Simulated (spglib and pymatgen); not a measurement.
Film: Ho(CuO2)2, I4₁/a, origin choice 1 (No. 88), a = b = 5.6076 Å, c = 9.5317 Å, α = β = γ = 90.00°.

Substrate: MgO, Fm-3m (No. 225), a = b = c = 4.1940 Å, α = β = γ = 90.00°; face (001).

Q: How well do low-index faces of Ho(CuO2)2 match MgO (001)? Give a small common cell within about 3 % in length and 1 % in angle.

A: One answer among several that fit: lattice matching after Zur and McGill, cells up to 250 Å², about 3 % in length and 1 % in angle, strain as put on the film; geometry alone, chemistry at the interface ignored.

| film face | film meshes | substrate meshes | area (Å²) | side 1 (Å) | side 2 (Å) | angle (°) | strain 1 (%) | strain 2 (%) |
|---|---|---|---|---|---|---|---|---|
| (001) | 5 | 17 | 149.5 | 12.23 | 12.23 | 90.0 | -2.5 | -2.5 |
| (100) | none | – | – | – | – | – | – | – |
| (110) | 6 | 26 | 228.7 | 14.83 | 15.97 | 74.9 | -0.1 | +0.7 |
| (101) | none | – | – | – | – | – | – | – |

MgO: Coordinates from mp-1265 of the Materials Project (computed, not measured).

The structure is the DFT-relaxed one (GGA, GGA+U or r2SCAN) of Materials Project entry mp-9421. By spglib and pymatgen, symprec 0.01 Å.
